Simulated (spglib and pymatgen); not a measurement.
## Y5SbPd2: one structure

Space group I4/mcm (No. 140); a = 7.7507 Å, b = 7.7507 Å, c = 13.7284 Å, α = 90.00°, β = 90.00°, γ = 90.00°

```json
[
 {"atom": "Y", "site": "4c", "symmetry": "4/m..", "x": "0.0000", "y": "0.0000", "z": "0.0000"},
 {"atom": "Y", "site": "16l", "symmetry": "..m", "x": "0.3440", "y": "0.1560", "z": "0.1426"},
 {"atom": "Sb", "site": "4a", "symmetry": "422", "x": "0.0000", "y": "0.0000", "z": "0.2500"},
 {"atom": "Pd", "site": "8h", "symmetry": "m.2m", "x": "0.1364", "y": "0.3636", "z": "0.0000"}
]
```

**Question.** Which reflections appear in the electron diffraction pattern down [011]?

**Answer.** one of each Friedel pair, out to 0.68 1/Å (kinematic intensities, thin crystal, no double diffraction; above 0.5 % of the strongest):

```
hkl     g (1/Å)  d (Å)  I (%)
------  -------  -----  -----
200       0.258  3.875    5.1
2 1 -1    0.298  3.361     11
2 -1 1    0.298  3.361     11
2 2 -2    0.393  2.545    1.8
2 -2 2    0.393  2.545    1.8
2 3 -3    0.514  1.946     46
2 -3 3    0.514  1.946     46
400       0.516  1.938    100
4 1 -1    0.537  1.862     11
4 -1 1    0.537  1.862     11
0 4 -4    0.593  1.687     66
2 4 -4    0.646  1.547     20
2 -4 4    0.646  1.547     20
4 3 -3    0.681  1.468    5.4
4 -3 3    0.681  1.468    5.4
```

Coordinates from mp-1207717 of the Materials Project (computed, not measured). (spglib and pymatgen; tolerance 0.01 Å.)
